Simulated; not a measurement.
Density of states of a (111) slab of V (cut from a parent of space group no. 229; 6 atoms in the cell).

```
V
1.0
    4.21775     0.00000     0.00000
    2.10887     3.65268     0.00000
    0.00000     0.00000    20.30470
V
6
Cartesian
  4.72265   2.69248   8.78718
  2.61073   1.51809   7.94427
  2.57771   1.57718  10.61180
  0.56652   0.31371   9.71783
  0.57441   0.28266  12.37125
  4.76455   2.74758  11.48176
```

Level of theory: PBE (plane waves, PAW).

SCF settings: kpoints.mp_grid.grid = 5 5 1; hamiltonian.xc = pbe; hamiltonian.pseudopotentials = {kind: paw} (the program's default PAW files); scf.occupations.method = cold; scf.occupations.width = 0.0073 Ry. Keys of the DOS step: output.dos.nscf_kmesh.grid = 8 8 1; output.dos.method = {smearing: {sigma: 0.02}} eV.

The starting cell comes from a database of computed structures (which also holds hypothetical and non-ambient phases and stackings), without a prior relaxation at this level. The slab is cut from that crystal, and its faces are unrelaxed. Its atoms were displaced at random. Spin polarisation is off.

Total DOS (both spins), as means of the tabulated values in each energy bin; the zero is the program's Fermi level or highest filled level, and the curve is cut to this window:

| E (eV) | states/eV/cell |
|---|---|
| -7.80 | 0.00 |
| -7.40 | 0.00 |
| -7.00 | 0.00 |
| -6.60 | 0.00 |
| -6.20 | 0.00 |
| -5.80 | 0.08 |
| -5.40 | 0.47 |
| -5.00 | 0.94 |
| -4.60 | 0.52 |
| -4.20 | 0.88 |
| -3.80 | 0.55 |
| -3.40 | 2.06 |
| -3.00 | 2.58 |
| -2.60 | 6.16 |
| -2.20 | 5.69 |
| -1.80 | 7.93 |
| -1.40 | 10.5 |
| -1.00 | 8.14 |
| -0.60 | 17.1 |
| -0.20 | 11.9 |
| 0.20 | 10.4 |
| 0.60 | 8.74 |
| 1.00 | 5.54 |

Around zero the curve holds about 12 states/eV/cell.

Keys are those of the program.
